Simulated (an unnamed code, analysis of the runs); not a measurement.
# Twisting the rings, from 4,4'-biphenylene with isocyanide ends, rings twisted by 0 degrees, between Ag (111) faces with adatoms, part 2 of 3

Wanted: G at twists from flat to perpendicular.

unnamed code; DFT PBE, plane waves, PAW; transmission of a junction between electrodes.

So far, transmission at the energy nearest the Fermi level, one spin: step 2 (transmission, twist 0 degree) 0.0192.

### Step 3. The open system, twist 20 degree

One ring is turned to 20°, with its anchor, and the junction is built anew at the same bond lengths.

The input, input.yaml:

```yaml
crystal:
  lattice:
    - [8.8034794258, 0.0, 0.0]
    - [4.4017397129, 7.6240368244, 0.0]
    - [0.0, 0.0, 30.476841507]
  atoms:
    - { symbol: Ag, position: [0.833333333, 0.833333333, 0.0] }
    - { symbol: Ag, position: [0.833333333, 0.166666667, 0.0] }
    - { symbol: Ag, position: [0.833333333, 0.5, 0.0] }
    - { symbol: Ag, position: [0.166666667, 0.833333333, 0.0] }
    - { symbol: Ag, position: [0.166666667, 0.166666667, 0.0] }
    - { symbol: Ag, position: [0.166666667, 0.5, 0.0] }
    - { symbol: Ag, position: [0.5, 0.833333333, 0.0] }
    - { symbol: Ag, position: [0.5, 0.166666667, 0.0] }
    - { symbol: Ag, position: [0.5, 0.5, 0.0] }
    - { symbol: Ag, position: [0.944444444, 0.944444444, 0.078617189] }
    - { symbol: Ag, position: [0.944444444, 0.277777778, 0.078617189] }
    - { symbol: Ag, position: [0.944444444, 0.611111111, 0.078617189] }
    - { symbol: Ag, position: [0.277777778, 0.944444444, 0.078617189] }
    - { symbol: Ag, position: [0.277777778, 0.277777778, 0.078617189] }
    - { symbol: Ag, position: [0.277777778, 0.611111111, 0.078617189] }
    - { symbol: Ag, position: [0.611111111, 0.944444444, 0.078617189] }
    - { symbol: Ag, position: [0.611111111, 0.277777778, 0.078617189] }
    - { symbol: Ag, position: [0.611111111, 0.611111111, 0.078617189] }
    - { symbol: Ag, position: [0.055555556, 0.055555556, 0.157234379] }
    - { symbol: Ag, position: [0.055555556, 0.388888889, 0.157234379] }
    - { symbol: Ag, position: [0.055555556, 0.722222222, 0.157234379] }
    - { symbol: Ag, position: [0.388888889, 0.055555556, 0.157234379] }
    - { symbol: Ag, position: [0.388888889, 0.388888889, 0.157234379] }
    - { symbol: Ag, position: [0.388888889, 0.722222222, 0.157234379] }
    - { symbol: Ag, position: [0.722222222, 0.055555556, 0.157234379] }
    - { symbol: Ag, position: [0.722222222, 0.388888889, 0.157234379] }
    - { symbol: Ag, position: [0.722222222, 0.722222222, 0.157234379] }
    - { symbol: Ag, position: [0.5, 0.5, 0.230348365] }
    - { symbol: C, position: [0.500001449, 0.499999908, 0.299961877] }
    - { symbol: "N", position: [0.500002249, 0.499999857, 0.338416512] }
    - { symbol: C, position: [0.500003074, 0.499999882, 0.383955992] }
    - { symbol: C, position: [0.658957986, 0.427029359, 0.406303906] }
    - { symbol: C, position: [0.658340026, 0.427372671, 0.452150361] }
    - { symbol: C, position: [0.500004679, 0.499998116, 0.475843314] }
    - { symbol: C, position: [0.341668474, 0.572625121, 0.452150684] }
    - { symbol: C, position: [0.341048958, 0.572970094, 0.406304237] }
    - { symbol: C, position: [0.500005134, 0.499996296, 0.5241567] }
    - { symbol: C, position: [0.646235328, 0.479871069, 0.547849618] }
    - { symbol: C, position: [0.646776412, 0.479861529, 0.593696071] }
    - { symbol: C, position: [0.50000415, 0.499995884, 0.616044009] }
    - { symbol: C, position: [0.353232681, 0.520129782, 0.593695798] }
    - { symbol: C, position: [0.353774755, 0.520120572, 0.547849358] }
    - { symbol: "N", position: [0.50000312, 0.499996792, 0.661583475] }
    - { symbol: C, position: [0.500002009, 0.499997933, 0.700038123] }
    - { symbol: H, position: [0.782192609, 0.370100532, 0.388448184] }
    - { symbol: H, position: [0.783151384, 0.368778298, 0.469483332] }
    - { symbol: H, position: [0.216857754, 0.631218647, 0.469483923] }
    - { symbol: H, position: [0.217813735, 0.629899198, 0.388448773] }
    - { symbol: H, position: [0.760836956, 0.465555859, 0.530516586] }
    - { symbol: H, position: [0.760389357, 0.464661743, 0.611551791] }
    - { symbol: H, position: [0.239619212, 0.535329439, 0.611551285] }
    - { symbol: H, position: [0.2391734, 0.534436204, 0.530516129] }
    - { symbol: Ag, position: [0.5, 0.5, 0.769651635] }
    - { symbol: Ag, position: [0.277777778, 0.277777778, 0.842765621] }
    - { symbol: Ag, position: [0.277777778, 0.611111111, 0.842765621] }
    - { symbol: Ag, position: [0.277777778, 0.944444444, 0.842765621] }
    - { symbol: Ag, position: [0.611111111, 0.277777778, 0.842765621] }
    - { symbol: Ag, position: [0.611111111, 0.611111111, 0.842765621] }
    - { symbol: Ag, position: [0.611111111, 0.944444444, 0.842765621] }
    - { symbol: Ag, position: [0.944444444, 0.277777778, 0.842765621] }
    - { symbol: Ag, position: [0.944444444, 0.611111111, 0.842765621] }
    - { symbol: Ag, position: [0.944444444, 0.944444444, 0.842765621] }
    - { symbol: Ag, position: [0.388888889, 0.388888889, 0.921382811] }
    - { symbol: Ag, position: [0.388888889, 0.722222222, 0.921382811] }
    - { symbol: Ag, position: [0.388888889, 0.055555556, 0.921382811] }
    - { symbol: Ag, position: [0.722222222, 0.388888889, 0.921382811] }
    - { symbol: Ag, position: [0.722222222, 0.722222222, 0.921382811] }
    - { symbol: Ag, position: [0.722222222, 0.055555556, 0.921382811] }
    - { symbol: Ag, position: [0.055555556, 0.388888889, 0.921382811] }
    - { symbol: Ag, position: [0.055555556, 0.722222222, 0.921382811] }
    - { symbol: Ag, position: [0.055555556, 0.055555556, 0.921382811] }
kpoints:
  mp_grid: { grid: [4, 4, 1] }
scf:
  occupations: { method: fermi_dirac, width: 0.1 }
hamiltonian:
  xc: pbe
output:
  transmission: { leads: [[62, 8]], e_range: [-0.7, 0.7], de: 0.035, kmesh: [4, 4] }
  dos: { projected: true, e_range: [-5, 4] }
  write_potential: true
  write_density: true
  volumetric_format: npy
```

Command:

```sh
$ dft run input.yaml --threads 16 --pin off --max-ram 61440MiB --backend cuda --events-out ev --progress --plain --runs-dir out --max-vram 78GiB
```

Numbers of over 12 decimals in the logs are rounded to 6 here.

Output:

```text
[...]
Crystal: 71 atoms, lattice volume = 2045.546 Å³
Basis set: ecut = 420 eV, 39983 PW (Γ)
Bands: 581, of which v1, the nominal top of the filled ones, is band 484 counted from 1 (483 counted from 0)
Symmetry: 1 space group operations
[...]
k-points: 10 of 16 (time reversal used)
[...]
transmission: 349 of 380 steps passed
[...]
SCF converged after 15 iterations
[...]
--- Transmission ---
  basis      : 583 plane waves across, 38 finite elements along
  points     : 10, standing for a mesh of 4 x 4
  on the GPU : 10 of these points
[...]
filled         : 37.4 meV under the level at which it is neutral
    channels       : 7.687500e0 a spin
[...]
junction   : crystal 0 to crystal 0, 0.50 to 28.58 Å
    transmission   : 1.838012e-2 a spin
[...]
resistance     : 2.9959e-1 Ω µm² beyond half of each lead's own
```

Elapsed: 2.3 min, on 1 × NVIDIA GB200 with 16 threads of Arm Neoverse V2, shared host; peak memory 17 GiB; 17 min of CPU time.

The transmission, one spin by energy, zero at the Fermi level:

```
energy (eV)  transmission, one spin
     -0.700                  1.3e-4
     -0.665                  1.5e-4
     -0.595                  1.9e-4
     -0.560                  2.2e-4
     -0.490                  3.1e-4
     -0.455                  3.8e-4
     -0.420                  4.7e-4
     -0.350                  7.1e-4
     -0.315                  9.3e-4
     -0.280                 0.00119
     -0.210                 0.00202
     -0.175                 0.00270
     -0.105                 0.00512
     -0.070                 0.00743
     -0.035                  0.0112
      0.000                  0.0184
      0.035                  0.0312
      0.070                  0.0616
      0.105                   0.149
      0.175                   0.943
      0.210                   0.432
      0.280                   0.112
      0.315                  0.0763
      0.350                  0.0567
      0.420                  0.0372
      0.455                  0.0333
      0.490                  0.0311
      0.560                  0.0298
      0.595                  0.0305
      0.665                  0.0337
      0.700                  0.0367
```

The conductance is 0.0288 G₀; the transmission at the nearest energy alone would give 0.0184 G₀, so T(E) varies within the thermal window. The conductance is 0.94 times that of the last run that gave one. The lead's Hamiltonian steps by 68.0 meV, which the program calls too much for a lead. The largest term of the program's error estimate is 274 %, from the steps of its leads' Hamiltonians or their offsets.

### Step 4. Transmission, twist 40 degree

One ring is turned to 40°, with its anchor, and the junction is built anew at the same bond lengths.

Changes to input.yaml since step 3:

```diff
@@ -4,3 +4,3 @@
     - [4.4017397129, 7.6240368244, 0.0]
-    - [0.0, 0.0, 30.476841507]
+    - [0.0, 0.0, 30.4768415069]
   atoms:
@@ -34,26 +34,26 @@
     - { symbol: Ag, position: [0.5, 0.5, 0.230348365] }
-    - { symbol: C, position: [0.500001449, 0.499999908, 0.299961877] }
-    - { symbol: "N", position: [0.500002249, 0.499999857, 0.338416512] }
-    - { symbol: C, position: [0.500003074, 0.499999882, 0.383955992] }
-    - { symbol: C, position: [0.658957986, 0.427029359, 0.406303906] }
-    - { symbol: C, position: [0.658340026, 0.427372671, 0.452150361] }
-    - { symbol: C, position: [0.500004679, 0.499998116, 0.475843314] }
-    - { symbol: C, position: [0.341668474, 0.572625121, 0.452150684] }
-    - { symbol: C, position: [0.341048958, 0.572970094, 0.406304237] }
-    - { symbol: C, position: [0.500005134, 0.499996296, 0.5241567] }
-    - { symbol: C, position: [0.646235328, 0.479871069, 0.547849618] }
-    - { symbol: C, position: [0.646776412, 0.479861529, 0.593696071] }
-    - { symbol: C, position: [0.50000415, 0.499995884, 0.616044009] }
-    - { symbol: C, position: [0.353232681, 0.520129782, 0.593695798] }
-    - { symbol: C, position: [0.353774755, 0.520120572, 0.547849358] }
-    - { symbol: "N", position: [0.50000312, 0.499996792, 0.661583475] }
-    - { symbol: C, position: [0.500002009, 0.499997933, 0.700038123] }
-    - { symbol: H, position: [0.782192609, 0.370100532, 0.388448184] }
-    - { symbol: H, position: [0.783151384, 0.368778298, 0.469483332] }
-    - { symbol: H, position: [0.216857754, 0.631218647, 0.469483923] }
-    - { symbol: H, position: [0.217813735, 0.629899198, 0.388448773] }
-    - { symbol: H, position: [0.760836956, 0.465555859, 0.530516586] }
-    - { symbol: H, position: [0.760389357, 0.464661743, 0.611551791] }
-    - { symbol: H, position: [0.239619212, 0.535329439, 0.611551285] }
-    - { symbol: H, position: [0.2391734, 0.534436204, 0.530516129] }
+    - { symbol: C, position: [0.500001861, 0.500000058, 0.299961877] }
+    - { symbol: "N", position: [0.500002889, 0.500000091, 0.338416512] }
+    - { symbol: C, position: [0.500003984, 0.500000214, 0.383955992] }
+    - { symbol: C, position: [0.658959028, 0.427029739, 0.406303844] }
+    - { symbol: C, position: [0.658341341, 0.42737315, 0.4521503] }
+    - { symbol: C, position: [0.500006133, 0.499998646, 0.475843314] }
+    - { symbol: C, position: [0.341669788, 0.5726256, 0.452150745] }
+    - { symbol: C, position: [0.341050001, 0.572970474, 0.406304299] }
+    - { symbol: C, position: [0.500006875, 0.49999693, 0.5241567] }
+    - { symbol: C, position: [0.61649082, 0.534862266, 0.547849663] }
+    - { symbol: C, position: [0.616895897, 0.535065274, 0.593696116] }
+    - { symbol: C, position: [0.500005708, 0.499996404, 0.616044009] }
+    - { symbol: C, position: [0.38311658, 0.464927168, 0.593695753] }
+    - { symbol: C, position: [0.383522858, 0.465130612, 0.547849313] }
+    - { symbol: "N", position: [0.500004288, 0.499997194, 0.661583475] }
+    - { symbol: C, position: [0.500002762, 0.499998192, 0.700038123] }
+    - { symbol: H, position: [0.782193545, 0.370100873, 0.388448075] }
+    - { symbol: H, position: [0.783152801, 0.368778815, 0.469483223] }
+    - { symbol: H, position: [0.216859171, 0.631219163, 0.469484032] }
+    - { symbol: H, position: [0.217814672, 0.62989954, 0.388448882] }
+    - { symbol: H, position: [0.707204897, 0.563843265, 0.530516666] }
+    - { symbol: H, position: [0.707225262, 0.562650035, 0.611551871] }
+    - { symbol: H, position: [0.292786643, 0.437342181, 0.611551205] }
+    - { symbol: H, position: [0.292809045, 0.436150075, 0.530516049] }
     - { symbol: Ag, position: [0.5, 0.5, 0.769651635] }
```

Output:

```text
[...]
Crystal: 71 atoms, lattice volume = 2045.546 Å³
Basis set: ecut = 420 eV, 39983 PW (Γ)
Bands: 581, of which v1, the nominal top of the filled ones, is band 484 counted from 1 (483 counted from 0)
Symmetry: 1 space group operations
[...]
k-points: 10 of 16 (time reversal used)
[...]
transmission: 344 of 380 steps passed
[...]
SCF converged after 18 iterations
[...]
--- Transmission ---
  basis      : 583 plane waves across, 38 finite elements along
  points     : 10, standing for a mesh of 4 x 4
  on the GPU : 10 of these points
[...]
filled         : 37.1 meV under the level at which it is neutral
    channels       : 7.687500e0 a spin
[...]
junction   : crystal 0 to crystal 0, 0.50 to 28.58 Å
    transmission   : 1.589394e-2 a spin
[...]
resistance     : 3.6070e-1 Ω µm² beyond half of each lead's own
```

It took 2.4 min on 1 × NVIDIA GB200 with 16 threads; peak memory 17 GiB; 17 min of CPU time.

The conductance is 0.0239 G₀; the transmission at the nearest energy alone would give 0.0159 G₀, so T(E) varies within the thermal window. The conductance is 0.83 times that of the last run that gave one. The lead's Hamiltonian steps by 67.9 meV, which the program calls too much for a lead. The largest term of the program's error estimate is 297 %, from the steps of its leads' Hamiltonians or their offsets.

### Step 5. Landauer integrals

This step: Landauer integrals over the computed T(E), interpolated linearly between its energies (analysis of the runs above).

Conductance and thermopower are moments of T(E) over the thermal window; sliding the window along E stands for a gate that leaves T(E) rigid.

Numbers from this step:

| Item | Value |
| --- | --- |
| conductance at 300 K, interpolated from T(E) | 0.02513 G₀ |
| thermopower at 300 K | -166.3 μV/K |
| Lorenz number over L0 | 1.757 |

T(E) held rigid; rough near sharp steps of T(E). Table of conductance at 300 K by shift of the leads' level:

```csv
shift of the leads' level (eV),conductance at 300 K (G₀)
-0.200,0.00213
-0.150,0.00338
-0.100,0.00580
-0.050,0.0112
0.000,0.0251
0.050,0.0677
0.100,0.195
0.150,0.442
0.200,0.535
0.250,0.342
0.300,0.17
0.350,0.0938
```

T(E) held rigid; rough near sharp steps of T(E). The thermopower at 300 K by shift of the leads' level:

```csv
shift of the leads' level (eV),thermopower at 300 K (μV/K)
-0.200,-69.0
-0.150,-81.3
-0.100,-103
-0.050,-134
0.000,-166
0.050,-175
0.100,-137
0.150,-63.6
0.200,17.5
0.250,80.9
0.300,102
0.350,82.2
```

The two levels move by half the bias each and T(E) is held rigid. Current from the zero-bias T(E) against bias:

```csv
bias (V),current from the zero-bias T(E) (μA)
0.000,0
0.100,0.230
0.200,0.730
0.300,1.96
0.400,3.98
0.500,5.73
0.600,6.69
0.700,7.18
0.800,7.48
```

By hand, Mott's formula: S = −(π²k²T/3e) d ln T/dE, and π²k²T/3e = 7.33 μV/K × eV at 300 K. The computed T is 0.00652 at -0.070 eV and 0.0503 at +0.070 eV, so d ln T/dE ≈ 14.6 per eV and S ≈ -107 μV/K, against -166 from the integrals. The two differ since ln T is not straight over the thermal window.

The thermopower is -166 μV/K. The Lorenz ratio is 1.76, where the Wiedemann-Franz law gives 1. These values rest on a semilocal level alignment and on the mesh across the current. Moving the level by up to 0.1 eV either way gives -175 to -103 μV/K.

### Step 6. Transmission between the leads, twist 60 degree

This step: DFT PBE, plane waves, PAW; transmission of a junction between electrodes (unnamed code).

One ring is turned to 60°, with its anchor, and the junction is built anew at the same bond lengths.

Changes to input.yaml since step 4:

```diff
@@ -4,3 +4,3 @@
     - [4.4017397129, 7.6240368244, 0.0]
-    - [0.0, 0.0, 30.4768415069]
+    - [0.0, 0.0, 30.4768415067]
   atoms:
@@ -34,26 +34,26 @@
     - { symbol: Ag, position: [0.5, 0.5, 0.230348365] }
-    - { symbol: C, position: [0.500001861, 0.500000058, 0.299961877] }
-    - { symbol: "N", position: [0.500002889, 0.500000091, 0.338416512] }
-    - { symbol: C, position: [0.500003984, 0.500000214, 0.383955992] }
-    - { symbol: C, position: [0.658959028, 0.427029739, 0.406303844] }
-    - { symbol: C, position: [0.658341341, 0.42737315, 0.4521503] }
-    - { symbol: C, position: [0.500006133, 0.499998646, 0.475843314] }
-    - { symbol: C, position: [0.341669788, 0.5726256, 0.452150745] }
-    - { symbol: C, position: [0.341050001, 0.572970474, 0.406304299] }
-    - { symbol: C, position: [0.500006875, 0.49999693, 0.5241567] }
-    - { symbol: C, position: [0.61649082, 0.534862266, 0.547849663] }
-    - { symbol: C, position: [0.616895897, 0.535065274, 0.593696116] }
-    - { symbol: C, position: [0.500005708, 0.499996404, 0.616044009] }
-    - { symbol: C, position: [0.38311658, 0.464927168, 0.593695753] }
-    - { symbol: C, position: [0.383522858, 0.465130612, 0.547849313] }
-    - { symbol: "N", position: [0.500004288, 0.499997194, 0.661583475] }
-    - { symbol: C, position: [0.500002762, 0.499998192, 0.700038123] }
-    - { symbol: H, position: [0.782193545, 0.370100873, 0.388448075] }
-    - { symbol: H, position: [0.783152801, 0.368778815, 0.469483223] }
-    - { symbol: H, position: [0.216859171, 0.631219163, 0.469484032] }
-    - { symbol: H, position: [0.217814672, 0.62989954, 0.388448882] }
-    - { symbol: H, position: [0.707204897, 0.563843265, 0.530516666] }
-    - { symbol: H, position: [0.707225262, 0.562650035, 0.611551871] }
-    - { symbol: H, position: [0.292786643, 0.437342181, 0.611551205] }
-    - { symbol: H, position: [0.292809045, 0.436150075, 0.530516049] }
+    - { symbol: C, position: [0.500002108, 0.500000392, 0.299961877] }
+    - { symbol: "N", position: [0.500003273, 0.500000609, 0.338416512] }
+    - { symbol: C, position: [0.500004529, 0.500000951, 0.383955992] }
+    - { symbol: C, position: [0.658959652, 0.427030583, 0.406303805] }
+    - { symbol: C, position: [0.658342127, 0.427374214, 0.452150261] }
+    - { symbol: C, position: [0.500007004, 0.499999824, 0.475843314] }
+    - { symbol: C, position: [0.341670574, 0.572626664, 0.452150784] }
+    - { symbol: C, position: [0.341050625, 0.572971317, 0.406304338] }
+    - { symbol: C, position: [0.500007917, 0.499998339, 0.5241567] }
+    - { symbol: C, position: [0.572695918, 0.585648925, 0.547849689] }
+    - { symbol: C, position: [0.572916104, 0.586039919, 0.593696142] }
+    - { symbol: C, position: [0.500006659, 0.499997612, 0.616044009] }
+    - { symbol: C, position: [0.427098438, 0.413955145, 0.593695726] }
+    - { symbol: C, position: [0.427319941, 0.414346779, 0.547849287] }
+    - { symbol: "N", position: [0.500004996, 0.499998113, 0.661583475] }
+    - { symbol: C, position: [0.500003218, 0.499998784, 0.700038123] }
+    - { symbol: H, position: [0.782194106, 0.370101631, 0.388448006] }
+    - { symbol: H, position: [0.783153649, 0.368779962, 0.469483154] }
+    - { symbol: H, position: [0.216860019, 0.63122031, 0.469484101] }
+    - { symbol: H, position: [0.217815233, 0.629900298, 0.388448951] }
+    - { symbol: H, position: [0.628580996, 0.654430625, 0.530516712] }
+    - { symbol: H, position: [0.629066826, 0.653082069, 0.611551918] }
+    - { symbol: H, position: [0.370947148, 0.346912641, 0.611551159] }
+    - { symbol: H, position: [0.371435102, 0.345565584, 0.530516003] }
     - { symbol: Ag, position: [0.5, 0.5, 0.769651635] }
```

Output:

```text
[...]
Crystal: 71 atoms, lattice volume = 2045.546 Å³
Basis set: ecut = 420 eV, 39983 PW (Γ)
Bands: 581, of which v1, the nominal top of the filled ones, is band 484 counted from 1 (483 counted from 0)
Symmetry: 1 space group operations
[...]
k-points: 10 of 16 (time reversal used)
[...]
transmission: 344 of 380 steps passed
[...]
SCF converged after 15 iterations
[...]
--- Transmission ---
  basis      : 583 plane waves across, 38 finite elements along
  points     : 10, standing for a mesh of 4 x 4
  on the GPU : 10 of these points
[...]
filled         : 36.6 meV under the level at which it is neutral
    channels       : 7.687500e0 a spin
[...]
junction   : crystal 0 to crystal 0, 0.50 to 28.58 Å
    transmission   : 1.114030e-2 a spin
[...]
resistance     : 5.4030e-1 Ω µm² beyond half of each lead's own
```

The job ended after 2.4 min (1 × NVIDIA GB200 with 16 threads; peak memory 17 GiB; 18 min of CPU time).

The conductance is 0.0160 G₀; the transmission at the nearest energy alone would give 0.0111 G₀, so T(E) varies within the thermal window. The conductance is 0.67 times that of the last run that gave one. The lead's Hamiltonian steps by 67.7 meV, which the program calls too much for a lead. The largest term of the program's error estimate is 257 %, from the steps of its leads' Hamiltonians or their offsets.

### Step 7. Conductance and thermopower from T(E)

This step: Landauer integrals over the computed T(E), interpolated linearly between its energies (analysis of the runs above).

Numbers from this step:

| Item | Value |
| --- | --- |
| conductance at 300 K, interpolated from T(E) | 0.01675 G₀ |
| thermopower at 300 K | -162.1 μV/K |
| Lorenz number over L0 | 1.875 |

The thermopower is -162 μV/K. The Lorenz ratio is 1.88, where the Wiedemann-Franz law gives 1. These values rest on a semilocal level alignment and on the mesh across the current. Moving the level by up to 0.1 eV either way gives -182 to -101 μV/K.

(Continued in part 3 of 3.)

[Logs are printed without paths, hosts, clocks, repeated set-up lines and the standing remarks that a program may print on its own settings, such as how far it seeks lower states.]

[Hosts, paths, dates, database ids (printed as entryN), source tags and the programs' standing remarks are cut or masked in the printed files.]
